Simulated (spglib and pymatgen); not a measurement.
Space group Fd-3m, origin choice 1 (No. 227); a = b = c = 11.646 Å, α = β = γ = 90.00°

```tsv
atom	site	symmetry	x	y	z
Ta	16c	.-3m	0.1250	0.1250	0.1250
Ta	48f	2.mm	0.0000	0.0000	0.3123
Co	32e	.3m	0.3319	0.3319	0.3319
C	16d	.-3m	0.6250	0.6250	0.6250
```

Primitive lattice vectors (Å):
```
0.0000  5.8229  5.8229
5.8229  0.0000  5.8229
5.8229  5.8229  0.0000
```

### Question
Give the reciprocal lattice vectors (with 2π) and the volume of the Brillouin zone.

### Answer
rows in 1/Å:
```
-0.5395   0.5395   0.5395
 0.5395  -0.5395   0.5395
 0.5395   0.5395  -0.5395
```

Zone volume 0.6282 Å⁻³.

### Question
How many irreducible k-points remain of a Γ-centred 8×8×8 mesh, with time reversal?

### Answer
29 of 512.

### Question
Give a standard band path and its points in this reciprocal basis.

### Answer
This is not unique; one that fits is the path of Hinuma et al. (seekpath, lattice type cF2): Γ–X, X–U, K–Γ, Γ–L, L–W, W–X.

```csv
point,k1,k2,k3
Γ,0.0000,0.0000,0.0000
X,0.5000,0.0000,0.5000
U,0.6250,0.2500,0.6250
K,0.3750,0.3750,0.7500
L,0.5000,0.5000,0.5000
W,0.5000,0.2500,0.7500
```

The structure is the DFT-relaxed one (GGA, GGA+U or r2SCAN) of Materials Project entry mp-1194051. (spglib and pymatgen; tolerance 0.01 Å.)
